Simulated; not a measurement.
Molecule: MoF2 (charge 0, quintet). The spin state was set by rule; other spins were not relaxed. SMILES: [F][Mo][F]
Structure (B3LYP-D3(BJ)/def2-TZVP minimum search):
```
Mo
F 1 1.8819
F 1 1.8819 2 135.42
```
Charge 0, spin multiplicity 5.

Wanted: vertical ionisation energy (to the quartet state of charge +1; each state is the SCF solution reached for its spin), in eV. Cores are frozen in the correlated levels unless marked. Open shells are spin-unrestricted. No spin-orbit coupling. Frozen are the shells of the preceding noble gas and the d and f shells that filled before the atom's block. Past Kr the def2 sets carry scalar-relativistic core potentials. CBS marks a two-point X^-3 extrapolation of the correlation energy; Hartree-Fock from the larger set. [CCSD(T)-MP2]/basis is that difference in the basis named.

| level | program | vertical ionisation energy (eV) |
|---|---|---|
| SVWN5/def2-TZVPD | unnamed code | ___ |
| PBE/def2-TZVPD | unnamed code | 8.84 |
| B3LYP/def2-TZVPD | unnamed code | 9.05 |
| PBE0/def2-TZVPD | unnamed code | 9.08 |
| BHLYP/def2-TZVPD | unnamed code | 9.05 |
| wB97X-V/def2-TZVPD | unnamed code | ___ |
| B2PLYP/def2-TZVPD | unnamed code | 8.84 |
| SCS-MP2/def2-TZVPPD | unnamed code | 8.60 |
| CCSD/def2-TZVPPD | unnamed code | ___ |
| RI-MP2/CBS(def2-TZVPPD,def2-QZVPPD)+[CCSD(T)-MP2]/def2-TZVPPD | unnamed code | ___ |

Some entries are withheld; supply them.


- SVWN5/def2-TZVPD, vertical ionisation energy (eV): 9.04
- wB97X-V/def2-TZVPD, vertical ionisation energy (eV): 8.82
- CCSD/def2-TZVPPD, vertical ionisation energy (eV): 8.99
- RI-MP2/CBS(def2-TZVPPD,def2-QZVPPD)+[CCSD(T)-MP2]/def2-TZVPPD, vertical ionisation energy (eV): 8.94
